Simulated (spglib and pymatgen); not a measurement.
This cell was written in a non-standard basis with a shifted origin.

```xyz
7
Lattice="-2.6381 1.5231 -9.1394 2.6381 -1.5231 -4.5697 0.0000 -3.0463 4.5697" Properties=species:S:1:pos:R:3 pbc="T T T"
Co     0.7991    -1.8557    -5.6182
Co    -1.8390    -1.8557    -5.6182
Co    -0.5199    -2.6173    -1.0485
In    -0.5199    -1.0941    -3.3334
In    -0.5199    -1.0941   -10.1879
S      2.1182    -2.6173    -4.0958
S     -0.5199    -1.0941    -7.1405
```

Question: Reduce this cell to its standard setting and name the space group.

Answer: Trigonal, point group -3m, Pearson symbol hR7; the primitive cell holds 7 atoms. Sites, in one of the equivalent choices of origin:

Space group R-3m, hexagonal axes (No. 166); a = b = 5.276 Å, c = 13.709 Å, α = β = 90.00°, γ = 120.00°

| atom | site | symmetry | x | y | z |
|---|---|---|---|---|---|
| In | 3b | -3m | 0.0000 | 0.0000 | 0.5000 |
| In | 3a | -3m | 0.0000 | 0.0000 | 0.0000 |
| Co | 9d | .2/m | 0.5000 | 0.5000 | 0.5000 |
| S | 6c | 3m | 0.0000 | 0.0000 | 0.2777 |

The structure is the DFT-relaxed one (GGA, GGA+U or r2SCAN) of Materials Project entry mp-19804. Analysis: spglib and pymatgen, 0.01 Å.
